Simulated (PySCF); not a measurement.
Gas-phase reaction: NF3 + 2 H2O + F ⇌ NO2 + 4 HF

Energies from PySCF, thermal terms from the rigid-rotor harmonic-oscillator model, ideal gas at 1 bar. Table values come from the NASA 1993 polynomials. After a fit of one offset per element over all species, the range-separated, M06-2X, PBE0/def2-QZVP and CCSD(T)/def2-TZVPP enthalpies, where run, lie to one side of the table for NF3 (-20 kJ/mol): a fault of the table's entry, another state or a shared error of the levels is possible; this was not checked at source. † marks an energy on the PBE0/def2-TZVP geometry and frequencies; other levels use their own. Open shells (unrestricted): F (multiplicity 2, electronic degeneracy 6), NO2 (multiplicity 2); the rest are closed-shell singlets. Spin-orbit splitting is ignored; it lowers the true energy and changes the entropy of F. B3LYP is the form with VWN-RPA correlation. The harmonic model lacks anharmonicity and excited electronic states, which grow with temperature; levels with a mode under 35 cm⁻¹ are left out.

ΔH° and ΔS° at 298 K: table -520 kJ, 138 J/K; B3LYP/def2-TZVP† -506 kJ, 137 J/K; PBE0/def2-QZVP† -502 kJ, 137 J/K; PBE0/def2-TZVP -496 kJ, 137 J/K.

Question: With the heat capacities included, give log10 K at 500, 600, 1000, 1600, 2000 K for each.

Answer: 
```
T (K)  table  B3LYP/def2-TZVP†  PBE0/def2-QZVP†  PBE0/def2-TZVP
-----  -----  ----------------  ---------------  --------------
500     61.6              60.0             59.7            59.0
600     52.5              51.2             51.0            50.4
1000    34.4              33.7             33.5            33.1
1600    24.1              23.7             23.6            23.4
2000    20.6              20.3             20.2            20.1
```
Ten kJ in ΔG° is worth 1.04 decades in K at 500 K and 0.26 at 2000 K. Holding ΔH° and ΔS° at their 298 K values would give 20.8 (table), 20.3 (B3LYP/def2-TZVP†), 20.3 (PBE0/def2-QZVP†) at 2000 K.
